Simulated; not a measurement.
Bond stretch in BN, triplet.

CASSCF(8,8)/def2-SVP.

The active space was taken from AVAS on the full valence shells. The lowest solution found at each distance is kept, so the active orbitals can change their character along the curve. Natural occupation numbers of the active orbitals:

| R / Å | occupations |
|---|---|
| 1.12 | 1.99 1.98 1.96 1.00 0.99 0.04 0.02 0.01 |
| 1.18 | 1.99 1.98 1.95 1.00 0.99 0.05 0.03 0.01 |
| 1.23 | 1.99 1.97 1.94 1.00 0.99 0.06 0.03 0.02 |
| 1.28 | 1.99 1.97 1.94 1.00 0.99 0.07 0.03 0.02 |
| 1.32 | 1.99 1.97 1.93 1.01 0.98 0.07 0.03 0.02 |
| 1.36 | 1.99 1.96 1.93 1.01 0.98 0.08 0.04 0.02 |
| 1.40 | 1.99 1.96 1.92 1.01 0.98 0.08 0.04 0.02 |
| 1.44 | 1.99 1.95 1.91 1.01 0.98 0.09 0.04 0.03 |
| 1.53 | 1.99 1.94 1.90 1.02 0.97 0.11 0.05 0.03 |
| 1.61 | 1.99 1.93 1.88 1.02 0.97 0.13 0.05 0.04 |

The scan ran from 1.05 to 5.31 Å; beyond the distances shown full CI changes its symmetry label.
